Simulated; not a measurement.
**Bands, cutoff and cost in G0W0 for BaNaCeSbO6 (F-43m)**

Wanted: a G0W0 gap for BaNaCeSbO6 (F-43m) that is converged in bands and cutoff, or an estimate of the limit.

Main program and level: unnamed code; G0W0 on PBE, plane waves, PAW; PAW set soft_1.

In doubt: one-shot GW on d or f shells is unsure, so the values of those runs are not to be relied on.

**1. Starting point**

Symmetry: F-43m, No. 216, cubic system. The conventional cell has a = 8.487 Å, b = 8.487 Å, c = 8.487 Å, α = 90.00°, β = 90.00°, γ = 90.00°. Na has 12 O at 3.00 Å nearest. Nearest to Ba lie 12 O at 3.00 Å. Nearest to Ce lie 6 O at 2.23 Å. Nearest to Sb lie 6 O at 2.01 Å. O has 1 Sb at 2.01 Å and 1 Ce at 2.23 Å and 2 Na at 3.00 Å and 2 Ba at 3.00 Å nearest. Farther neighbours and most contacts between anions are not listed.

The cell and positions are those that the Materials Project relaxed with its own functionals (PBE, PBE+U or r2SCAN), kept fixed. Spin-orbit coupling is left out unless a step names it.

**2. 137 empty bands, screening to 54 eV**

G0W0 replaces the xc potential by the self-energy, built once from these orbitals. Only a window of levels is corrected, while the sums run over the empty bands that the input names. This step takes PAW set soft_1 files.

input.yaml

```yaml
crystal:
  lattice:
    - [0.0, 4.24331034, 4.24331034]
    - [4.24331034, 0.0, 4.24331034]
    - [4.24331034, 4.24331034, 0.0]
  atoms:
    - { symbol: Na, position: [0.75, 0.75, 0.75] }
    - { symbol: Ba, position: [0.25, 0.25, 0.25] }
    - { symbol: Ce, position: [0.0, 0.0, 0.0] }
    - { symbol: Sb, position: [0.5, 0.5, 0.5] }
    - { symbol: O, position: [0.73730736, 0.26269264, 0.26269264] }
    - { symbol: O, position: [0.26269264, 0.73730736, 0.73730736] }
    - { symbol: O, position: [0.73730736, 0.73730736, 0.26269264] }
    - { symbol: O, position: [0.26269264, 0.26269264, 0.73730736] }
    - { symbol: O, position: [0.26269264, 0.73730736, 0.26269264] }
    - { symbol: O, position: [0.73730736, 0.26269264, 0.73730736] }
kpoints:
  mp_grid: { grid: [4, 4, 4] }
hamiltonian:
  xc: pbe
  pseudopotentials: { kind: paw, paw: { folder: soft_1 } }
scf:
  occupations: { method: fixed }
gw:
  n_empty_bands: 137
  ecut_chi: 54
  qp_bands: [v3, c3]
  qp_kpoints: band_edges
  screening: { model: contour_deformation }
```

On the command line:

```sh
$ dft run input.yaml --threads 2 --pin off --max-ram 92160MiB --backend cuda --events-out ev --progress --plain --runs-dir out --devices 1 --max-vram 13GiB
```

Numbers of over 12 decimals in the logs are rounded to 6 here.

The program printed:

```text
GPUs: using 1 of 1 available (devices: 1).
Engine: dft, x86_64-unknown-linux-gnu
Pseudopotentials: kind: paw
Pseudopotential: Na, paw, valence charge 9, recommended cutoff 420 eV (normal), soft_1/Na.paw
Pseudopotential: Ba, paw, valence charge 10, recommended cutoff 420 eV (normal), soft_1/Ba.paw
Pseudopotential: Ce, paw, valence charge 12, recommended cutoff 420 eV (normal), soft_1/Ce.paw
Pseudopotential: Sb, paw, valence charge 15, recommended cutoff 420 eV (normal), soft_1/Sb.paw
Pseudopotential: O, paw, valence charge 6, recommended cutoff 420 eV (normal), soft_1/O.paw
Functional definition: PBE
  parameter kappa = 0.804
  parameter beta = 0.066725
  exchange = pbe_x(kappa = kappa, mu = beta*pi^2/3)
  correlation = pbe_c(beta = beta)
device memory: the entry about to start is reckoned to put 2.5 GiB on a device that reports 54.2 GiB free (of which the cap on the GPU budget leaves the run 13.0 GiB)
GPU FFT provider: cuFFT
GPU libraries: cuBLAS 13.8.2, cuFFT 12.4.0, cuSOLVER 12.3.4
Crystal: 10 atoms, lattice volume = 152.807 Å³
Basis set: ecut = 420 eV, 2975 PW (Γ)
Bands: 51, of which v1, the nominal top of the filled ones, is band 41 counted from 1 (40 counted from 0)
Symmetry: 24 space group operations
Space group: F-43m (ITA 216), of the structure as read, at distance tolerance 5.3e-5 Å
k-points: 8 of 64 (time reversal used)
Non-local potential: Na, projectors of the file, l = 0: 3, l = 1: 2, l = 2: 1
Non-local potential: Ba, projectors of the file, l = 0: 3, l = 1: 2, l = 2: 2, l = 3: 2
Non-local potential: Ce, projectors of the file, l = 0: 3, l = 1: 2, l = 2: 2, l = 3: 3
Non-local potential: Sb, projectors of the file, l = 0: 2, l = 1: 2, l = 2: 2, l = 3: 1
Non-local potential: O, projectors of the file, l = 0: 2, l = 1: 2, l = 2: 1
PAW form: soft (Blöchl's): semilocal exchange-correlation on the pseudo side does not see the compensation charge
PAW one-centre angular grid: Na, 110 points (default); XC on 64 Gauss nodes
PAW one-centre angular grid: Ba, 194 points (default); XC on 64 Gauss nodes
PAW one-centre angular grid: Ce, 590 points (default); XC on 64 Gauss nodes
PAW one-centre angular grid: Sb, 590 points (default); XC on 64 Gauss nodes
PAW one-centre angular grid: O, 110 points (default); XC on 64 Gauss nodes
Initial density: superposition of atomic densities (chi_scale 0.1, normalization cell, long waves kept (reshape's long-wave potential 0.01 eV rms))
Initial wavefunctions: pseudopotential atomic-orbital guess
GPU buffer pool allocated for 91125 grid points (all kernels)
GPU transforms: local potential and band sums: pruned to the plane-wave sphere, on 45×45×45
Functional: x = pbe(κ = 0.804, μ = 0.219515), c = pbe(β = 0.066725)
SCF iter   1: F=—  HF=-23916.123178 eV  |F-HF|=—  |Δ(HF+E_count)|=         —  Δρ=1.93e-1  dr2=1.11e2  ethr=3.10e-3  ⟨swp⟩=4.0  Hψ=1410  notcnv=0  defer=38
preconditioner: auto → Resta (q_TF=auto, 2.459 Å⁻¹)  ε∞=5.1  [insulator: Δε(μ)=0.000 eV  Ē_g=12.986 eV  n_scr=50 (ndim 8)  ℏωp=26.2 eV  f_vac=0.000  ε∞_Penn≈5.1]
SCF iter   2: F=—  HF=-23927.570335 eV  |F-HF|=—  |Δ(HF+E_count)|=    1.14e1  Δρ=1.59e-1  dr2=4.30e1  ethr=3.10e-3  ⟨swp⟩=5.0  Hψ=1392  notcnv=0  defer=50
SCF iter   3: F=—  HF=-23915.729242 eV  |F-HF|=—  |Δ(HF+E_count)|=    1.18e1  Δρ=9.24e-2  dr2=1.53e1  ethr=3.10e-3  ⟨swp⟩=3.8  Hψ=975  notcnv=0  defer=41
SCF iter   4: F=—  HF=-23910.315231 eV  |F-HF|=—  |Δ(HF+E_count)|=    5.41e0  Δρ=2.67e-2  dr2=2.29e0  ethr=3.10e-3  ⟨swp⟩=3.9  Hψ=1130  notcnv=0  defer=41
SCF iter   5: F=—  HF=-23910.721302 eV  |F-HF|=—  |Δ(HF+E_count)|=   4.06e-1  Δρ=7.19e-2  dr2=1.19e1  ethr=2.79e-3  ⟨swp⟩=2.0  Hψ=584  notcnv=0  defer=24  recentre
SCF iter   6: F=—  HF=-23910.947011 eV  |F-HF|=—  |Δ(HF+E_count)|=   2.26e-1  Δρ=4.22e-2  dr2=3.86e0  ethr=2.79e-3  ⟨swp⟩=3.5  Hψ=935  notcnv=0  defer=38
SCF iter   7: F=—  HF=-23910.428235 eV  |F-HF|=—  |Δ(HF+E_count)|=   5.19e-1  Δρ=3.04e-2  dr2=2.03e0  ethr=2.79e-3  ⟨swp⟩=3.1  Hψ=480  notcnv=0  defer=28
SCF iter   8: F=—  HF=-23910.066305 eV  |F-HF|=—  |Δ(HF+E_count)|=   3.62e-1  Δρ=1.04e-2  dr2=2.36e-1  ethr=2.47e-3  ⟨swp⟩=2.8  Hψ=472  notcnv=0  defer=36
SCF iter   9: F=—  HF=-23910.035418 eV  |F-HF|=—  |Δ(HF+E_count)|=   3.09e-2  Δρ=1.65e-3  dr2=5.77e-3  ethr=2.88e-4  ⟨swp⟩=2.1  Hψ=492  notcnv=0  defer=35
SCF iter  10: F=—  HF=-23910.035142 eV  |F-HF|=—  |Δ(HF+E_count)|=   2.76e-4  Δρ=1.78e-4  dr2=5.03e-5  ethr=7.04e-6  ⟨swp⟩=2.5  Hψ=759  notcnv=0  defer=56
SCF iter  11: F=—  HF=-23910.035138 eV  |F-HF|=—  |Δ(HF+E_count)|=   3.91e-6  Δρ=1.10e-4  dr2=2.35e-5  ethr=6.13e-8  ⟨swp⟩=2.0  Hψ=732  notcnv=0  defer=55
SCF iter  12: F=—  HF=-23910.035135 eV  |F-HF|=—  |Δ(HF+E_count)|=   2.95e-6  Δρ=2.08e-5  dr2=7.41e-7  ethr=2.87e-8  ⟨swp⟩=1.0  Hψ=387  notcnv=0  defer=55
SCF iter  13: F=-23910.035135 eV  HF=-23910.035135 eV  |F-HF|=4.35e-8  |Δ(HF+E_count)|=   4.65e-8  Δρ=5.20e-6  dr2=4.38e-8  ethr=1.22e-10  ⟨swp⟩=11.8  Hψ=1926  notcnv=0
SCF 1 converged in 13 iterations: F = -23910.035135 eV  dr2 = 4.38e-8
  greatest PAW one-centre occupation: 0.999 electrons in one spin orbital (limit 2), on the Na atom at site 0 (counted from 0), in its partial waves of l = 0
[...]
Internal energy: -23910.035135 eV  (E = F + TS)
E sigma→0 (E₀):  -23910.035135 eV
Fermi energy:    7.690981 eV
--- Per-component energies (eV) ---
  E_band       = -426.311177
  E_kinetic    = 1689.175406
  E_local      = -5936.063502  (includes V_loc(G=0)·N_el)
  E_nonlocal   = 1177.022608
  E_hartree    = 2240.176219
  E_xc         = -913.248894
  E_vxc        = -990.988070  (∫ρ·V_xc dr)
  E_paw        = -16586.802516  (= ΣΔE_a)
  E_vpaw       = -845.817522  (= ΣTr[D̂ρ^β])
  E_aug_tail   = 0.004708  (compensation charges beyond the density's cutoff)
  E_ewald      = -5580.299164
  E_smearing   = -0.000000  (= −TS)
  E_closure    = 0.000000  (closes the sum)
  Σ components = -23910.035135   (vs F -23910.035135, Δ=0.00e0)
--- Band table (eV; the first three rows and the last of 8) ---
  k-point 0: bands = [... 37 lower, 6.6592, 7.6910, 7.6910, 7.6910, 9.5763, 9.8670, 9.8670, 9.8670, ... 6 higher]
  k-point 1: bands = [... 37 lower, 6.7159, 7.5017, 7.5017, 7.5164, 9.5819, 9.8423, 9.8423, 9.9015, ... 6 higher]
  k-point 2: bands = [... 37 lower, 6.9393, 7.2454, 7.2877, 7.2877, 9.5864, 9.7576, 9.8228, 9.8228, ... 6 higher]
  k-point 7: bands = [... 37 lower, 6.6510, 6.7011, 7.2217, 7.4252, 9.5908, 9.8159, 9.8449, 9.8494, ... 6 higher]
--- G₀W₀: contour deformation, 6 samples at zero and on the imaginary axis and 1 off it, 64 q-points, 137 empty bands' worth ---
  eigenvalues of the whole cell's RPA ε∞ on this k-mesh (on a slab, of 1 + 4πα/V) = 4.6719, 4.6719, 4.6719; static W/v taken at q = 0 is 0.214045
  gw.qp_kpoints: band_edges: 8 of 8 stored k-points solved, in 1 pass; an edge of the gap read off the rows below is read off those points alone
  `?` marks the rows in doubt; gw_qp.tsv's column doubts and the gw_qp event give each row's grounds
    ik  band        ε_KS         Σx   Σc(E_QP)       V_xc       Z   E_QP_lin       E_QP  E_QP is
     0    39      7.6910   -25.9112     5.1244   -20.6065  0.7201     7.5099     7.5107  root
     0    40      7.6910   -25.9112     5.1244   -20.6065  0.7201     7.5099     7.5107  root
     0    41      7.6910   -25.9112     5.1244   -20.6065  0.7201     7.5099     7.5107  root
     0    42      9.5763   -22.5258   -12.2680   -37.4567  0.5843    12.7814    12.2391  root ?
     0    43      9.8670   -23.7042   -11.3177   -37.6561  0.5874    13.0096    12.5012  root ?
     0    44      9.8670   -23.7042   -11.3177   -37.6561  0.5874    13.0096    12.5012  root ?
     1    39      7.5017   -25.6236     5.0368   -20.3999  0.7188     7.3138     7.3147  root
     1    40      7.5017   -25.6236     5.0368   -20.3999  0.7188     7.3138     7.3147  root
     1    41      7.5164   -25.7763     5.0000   -20.6230  0.7159     7.3625     7.3631  root
     1    42      9.5819   -22.5816   -12.2935   -37.5388  0.5836    12.7898    12.2455  root ?
     1    43      9.8423   -23.6595   -11.3805   -37.6881  0.5881    13.0034    12.4904  root ?
     1    44      9.8423   -23.6595   -11.3805   -37.6881  0.5881    13.0034    12.4904  root ?
     2    39      7.2454   -25.6238     4.8781   -20.6201  0.7076     7.1194     7.1198  root
     2    40      7.2877   -25.5513     4.8332   -20.5630  0.7221     7.1320     7.1326  root
     2    41      7.2877   -25.5513     4.8332   -20.5630  0.7221     7.1320     7.1326  root
     2    42      9.5864   -22.6217   -12.3157   -37.6016  0.5831    12.7964    12.2505  root ?
     2    43      9.7576   -23.9963   -10.1344   -36.8714  0.6164    12.9601    12.4984  root ?
     2    44      9.8228   -23.6465   -11.4229   -37.7288  0.5887    12.9988    12.4823  root ?
     3    39      7.3258   -25.4463     4.9822   -20.2792  0.7156     7.1399     7.1408  root
     3    40      7.3258   -25.4463     4.9822   -20.2792  0.7156     7.1399     7.1408  root
     3    41      7.6798   -25.8810     5.1239   -20.5726  0.7199     7.4945     7.4954  root
     3    42      9.5830   -22.5885   -12.2969   -37.5491  0.5835    12.7911    12.2466  root ?
     3    43      9.8447   -23.6513   -11.3150   -37.6100  0.5888    12.9973    12.4884  root ?
     3    44      9.8447   -23.6513   -11.3150   -37.6100  0.5888    12.9973    12.4884  root ?
     4    39      7.0339   -25.3164     4.8404   -20.3177  0.7131     6.8748     6.8755  root
     4    40      7.0443   -25.1478     4.7920   -20.1770  0.7209     6.8645     6.8654  root
     4    41      7.5241   -25.7121     5.0259   -20.5109  0.7187     7.3480     7.3488  root
     4    42      9.5886   -22.6405   -12.3209   -37.6257  0.5829    12.7992    12.2528  root ?
     4    43      9.8132   -23.6971   -11.2378   -37.6077  0.5928    12.9960    12.4860  root ?
     4    44      9.8300   -23.6647   -11.3870   -37.7083  0.5888    13.0012    12.4866  root ?
     5    39      7.2150   -25.5138     4.7657   -20.6158  0.7206     7.0823     7.0827  root
     5    40      7.3321   -25.2940     5.0188   -20.0569  0.7193     7.1124     7.1137  root
     5    41      7.3436   -25.5717     4.9326   -20.4819  0.7132     7.1857     7.1864  root
     5    42      9.5877   -22.6353   -12.3156   -37.6151  0.5830    12.7979    12.2518  root ?
     5    43      9.8098   -23.6544   -11.2750   -37.6028  0.5926    12.9947    12.4831  root ?
     5    44      9.8603   -23.6738   -11.3006   -37.6088  0.5880    13.0017    12.4947  root ?
     6    39      6.7743   -25.1433     4.7348   -20.2658  0.7152     6.6311     6.6317  root
     6    40      6.7743   -25.1433     4.7348   -20.2658  0.7152     6.6311     6.6317  root
     6    41      7.6688   -25.8516     5.1239   -20.5391  0.7197     7.4792     7.4801  root
     6    42      9.5878   -22.6275   -12.3204   -37.6120  0.5829    12.7980    12.2519  root ?
     6    43      9.8051   -23.6593   -11.3626   -37.6928  0.5906    12.9915    12.4760  root ?
     6    44      9.8051   -23.6593   -11.3626   -37.6928  0.5906    12.9915    12.4760  root ?
     7    39      6.7011   -24.8148     4.7976   -19.8271  0.7113     6.5098     6.5110  root
     7    40      7.2217   -25.1968     4.9959   -19.9830  0.7178     7.0026     7.0038  root
     7    41      7.4252   -25.5712     5.0035   -20.3835  0.7176     7.2401     7.2410  root
     7    42      9.5908   -22.6614   -12.3298   -37.6557  0.5826    12.8024    12.2553  root ?
     7    43      9.8159   -23.5980   -11.3855   -37.6423  0.5895    12.9889    12.4747  root ?
     7    44      9.8449   -23.7213   -11.3983   -37.7743  0.5881    13.0153    12.4996  root ?
[key lines of the parts left out:]
SCF converged after 13 iterations
Free energy (F): -23910.035135 eV
```

Run time: 11 s. Hardware: 1 × NVIDIA H100 80GB HBM3 (shared by 6 runs) with 2 threads of AMD EPYC 7R13 (Zen 3), shared host; peak memory 1.2 GiB.

In the SCF lines HF is the Harris–Foulkes energy and dr2 the Hartree energy of the density residual, in eV; the loop may stop once dr2 is under the threshold and the program's other checks hold. Hψ counts applications of the Hamiltonian.

Numbers from this step:

| Quantity | Value |
| --- | --- |
| bands summed | 178 |
| RPA ε∞ on this mesh (eigenvalues) | 4.672, 4.672, 4.672 |
| plane waves in the screening matrix | 137 |
| q-points in the mesh | 64 |
| G0W0 gap on the mesh | 4.728 eV |
| k of the valence top | 0, 0, 0 |
| k of the conduction bottom | 0, 0, 0 |
| starting gap on the mesh | 1.885 eV |
| Z at the valence top | 0.7201 |
| Z at the conduction bottom | 0.5843 |
| least direct G0W0 gap on the computed points | 4.728 eV |

The gap on the mesh goes from 1.89 eV to 4.73 eV, a correction of +2.84 eV. The program marks an edge row as in doubt. Between the two edge states, bare exchange in place of the xc potential would open the gap by 20.24 eV, and correlation takes back 17.39 eV.

**3. 389 empty bands, screening to 108 eV**

Bands and screening cutoff are moved together, since each hides the error of the other.

Changes to input.yaml since step 2:

```diff
@@ -24,4 +24,4 @@
 gw:
-  n_empty_bands: 137
-  ecut_chi: 54
+  n_empty_bands: 389
+  ecut_chi: 108
   qp_bands: [v3, c3]
```

The program printed:

```text
GPUs: using 1 of 1 available (devices: 1).
[...]
GPU FFT provider: cuFFT
GPU libraries: cuBLAS 13.8.2, cuFFT 12.4.0, cuSOLVER 12.3.4
Crystal: 10 atoms, lattice volume = 152.807 Å³
Basis set: ecut = 420 eV, 2975 PW (Γ)
Bands: 51, of which v1, the nominal top of the filled ones, is band 41 counted from 1 (40 counted from 0)
Symmetry: 24 space group operations
[...]
k-points: 8 of 64 (time reversal used)
[...]
GPU buffer pool allocated for 91125 grid points (all kernels)
[...]
SCF iter   1: F=—  HF=-23916.123178 eV  |F-HF|=—  |Δ(HF+E_count)|=         —  Δρ=1.93e-1  dr2=1.11e2  ethr=3.10e-3  ⟨swp⟩=4.0  Hψ=1410  notcnv=0  defer=38
[...]
SCF iter  13: F=-23910.035135 eV  HF=-23910.035135 eV  |F-HF|=4.35e-8  |Δ(HF+E_count)|=   4.65e-8  Δρ=5.20e-6  dr2=4.38e-8  ethr=1.22e-10  ⟨swp⟩=11.8  Hψ=1926  notcnv=0
SCF 1 converged in 13 iterations: F = -23910.035135 eV  dr2 = 4.38e-8
[...]
NSCF: frozen V_eff on 8 k-points
[...]
G₀W₀ screening: q 1/8
[... further progress lines ...]
[...]
SCF converged after 13 iterations
Free energy (F): -23910.035135 eV
[...]
Internal energy: -23910.035135 eV  (E = F + TS)
E sigma→0 (E₀):  -23910.035135 eV
Fermi energy:    7.690981 eV
[...]
--- Band table (eV; the first three rows and the last of 8) ---
  k-point 0: bands = [... 37 lower, 6.6592, 7.6910, 7.6910, 7.6910, 9.5763, 9.8670, 9.8670, 9.8670, ... 6 higher]
[...]
0    43      9.8670   -23.7042   -11.8409   -37.6561  0.5716    12.2897    11.9781  root ?
     0    44      9.8670   -23.7042   -11.8409   -37.6561  0.5716    12.2897    11.9781  root ?
     1    39      7.5017   -25.6236     4.8030   -20.3999  0.7116     7.0761     7.0809  root
     1    40      7.5017   -25.6236     4.8030   -20.3999  0.7116     7.0761     7.0809  root
     1    41      7.5164   -25.7763     4.7664   -20.6230  0.7086     7.1255     7.1295  root
     1    42      9.5819   -22.5816   -12.8145   -37.5388  0.5686    12.0653    11.7245  root ?
     1    43      9.8423   -23.6595   -11.9054   -37.6881  0.5724    12.2804    11.9655  root ?
     1    44      9.8423   -23.6595   -11.9054   -37.6881  0.5724    12.2804    11.9655  root ?
     2    39      7.2454   -25.6238     4.6438   -20.6201  0.7003     6.8817     6.8855  root
     2    40      7.2877   -25.5513     4.5781   -20.5630  0.7149     6.8730     6.8775  root
[...]
2    42      9.5864   -22.6217   -12.8369   -37.6016  0.5681    12.0711    11.7294  root ?
     2    43      9.7576   -23.9963   -10.7036   -36.8714  0.6005    12.2443    11.9292  root ?
[...]
6    41      7.6688   -25.8516     4.8952   -20.5391  0.7124     7.2470     7.2515  root
[...]
6    44      9.8051   -23.6593   -11.8918   -37.6928  0.5749    12.2654    11.9468  root ?
     7    39      6.7011   -24.8148     4.5532   -19.8271  0.7048     6.2601     6.2666  root
     7    40      7.2217   -25.1968     4.7625   -19.9830  0.7110     6.7646     6.7705  root
     7    41      7.4252   -25.5712     4.7683   -20.3835  0.7104     7.0009     7.0058  root
     7    42      9.5908   -22.6614   -12.8514   -37.6557  0.5676    12.0763    11.7337  root ?
     7    43      9.8159   -23.5980   -11.9122   -37.6423  0.5738    12.2643    11.9480  root ?
     7    44      9.8449   -23.7213   -11.9251   -37.7743  0.5723    12.2900    11.9727  root ?
```

Elapsed: 16 s, on 1 × NVIDIA H100 80GB HBM3 (shared by 6 runs) with 2 threads; peak memory 1.6 GiB; 20 s of CPU time.

This step gave:

```
bands summed                                 : 430
RPA ε∞ on this mesh (eigenvalues)            : 4.637, 4.637, 4.637
plane waves in the screening matrix          : 387
q-points in the mesh                         : 64
G0W0 gap on the mesh                         : 4.438 eV
k of the valence top                         : 0, 0, 0
k of the conduction bottom                   : 0, 0, 0
starting gap on the mesh                     : 1.885 eV
Z at the valence top                         : 0.7127
Z at the conduction bottom                   : 0.5693
least direct G0W0 gap on the computed points : 4.438 eV
```

Against the run with 4×4×4 mesh, 137 empty bands, screening to 54 eV, PAW set soft_1 files, the gap moves by −0.29 eV.

**4. 837 empty bands, screening to 180 eV**

Changes to input.yaml since step 3:

```diff
@@ -24,4 +24,4 @@
 gw:
-  n_empty_bands: 389
-  ecut_chi: 108
+  n_empty_bands: 837
+  ecut_chi: 180.0
   qp_bands: [v3, c3]
```

The program printed:

```text
GPUs: using 1 of 1 available (devices: 1).
[...]
GPU FFT provider: cuFFT
GPU libraries: cuBLAS 13.8.2, cuFFT 12.4.0, cuSOLVER 12.3.4
Crystal: 10 atoms, lattice volume = 152.807 Å³
Basis set: ecut = 420 eV, 2975 PW (Γ)
Bands: 51, of which v1, the nominal top of the filled ones, is band 41 counted from 1 (40 counted from 0)
Symmetry: 24 space group operations
[...]
k-points: 8 of 64 (time reversal used)
[...]
7    40      7.2217   -25.1968     4.5541   -19.9830  0.7069     6.5488     6.5620  root
     7    41      7.4252   -25.5712     4.5539   -20.3835  0.7062     6.7797     6.7914  root
     7    42      9.5908   -22.6614   -13.1599   -37.6557  0.5609    11.7910    11.4252  root ?
     7    43      9.8159   -23.5980   -12.2255   -37.6423  0.5663    11.9705    11.6347  root ?
     7    44      9.8449   -23.7213   -12.2448   -37.7743  0.5648    11.9951    11.6531  root ?
[key lines of the parts left out:]
SCF converged after 13 iterations
Free energy (F): -23910.035135 eV
Fermi energy:    7.690981 eV
```

It took 29 s on 1 × NVIDIA H100 80GB HBM3 (shared by 6 runs) with 2 threads; peak memory 2.6 GiB; 45 s of CPU time.

Numbers from this step:

```
bands summed                                 : 878
RPA ε∞ on this mesh (eigenvalues)            : 4.613, 4.613, 4.613
plane waves in the screening matrix          : 869
G0W0 gap on the mesh                         : 4.354 eV
k of the valence top                         : 0, 0, 0
k of the conduction bottom                   : 0, 0, 0
starting gap on the mesh                     : 1.885 eV
least direct G0W0 gap on the computed points : 4.354 eV
```

Against the run with 4×4×4 mesh, 389 empty bands, screening to 108 eV, PAW set soft_1 files, the gap moves by −0.08 eV.

(Part 1 of 2 ends here.)

[Paths, hosts, dates, memory and timing lines, banners, echoed tables and standing remarks are left out of the program output.]

[Logs are printed without paths, hosts, clocks, repeated set-up lines and the standing remarks that a program may print on its own settings, such as how far it seeks lower states.]

[Runs of the session that timed out or met a known fault of the program may be left out.]

[Cells called generated may have been cut or substituted from an entry of the Crystallography Open Database or the Materials Project.]

[Hosts, paths, dates, database ids (printed as entryN), source tags and the programs' standing remarks are cut or masked in the printed files.]
